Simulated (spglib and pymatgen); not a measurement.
## LiAg3 in Pm-3m

```cif
data_Ag3Li
_chemical_formula_sum 'Li1 Ag3'
_space_group_name_H-M_alt 'Pm-3m'
_space_group_IT_number 221
_space_group_name_Hall '-P 4 2 3'
_cell_length_a 4.04513
_cell_length_b 4.04513
_cell_length_c 4.04513
_cell_angle_alpha 90.000
_cell_angle_beta 90.000
_cell_angle_gamma 90.000
loop_
_atom_site_label
_atom_site_type_symbol
_atom_site_symmetry_multiplicity
_atom_site_Wyckoff_symbol
_atom_site_fract_x
_atom_site_fract_y
_atom_site_fract_z
_atom_site_occupancy
Li1 Li 1 a 0.00000 0.00000 0.00000 1
Ag1 Ag 3 c 0.00000 0.50000 0.50000 1
```

**Question.** Describe the stacking of atomic layers parallel to (001) and the surface mesh of an ideal cut.

**Answer.** Surface mesh 4.045 Å × 4.045 Å, angle 90.0°, area 16.36 Å². The stacking repeats (up to a lateral shift) every 4.045 Å. Layers (atoms within 0.1 Å grouped), per mesh:

| layer | height (Å) | atoms | gap to next (Å) |
|---|---|---|---|
| 1 | 0.00 | Ag2 | 2.02 |
| 2 | 2.02 | Ag Li | 2.02 |

The structure is the DFT-relaxed one (GGA, GGA+U or r2SCAN) of Materials Project entry mp-1185300. Worked out with spglib and pymatgen to 0.01 Å.
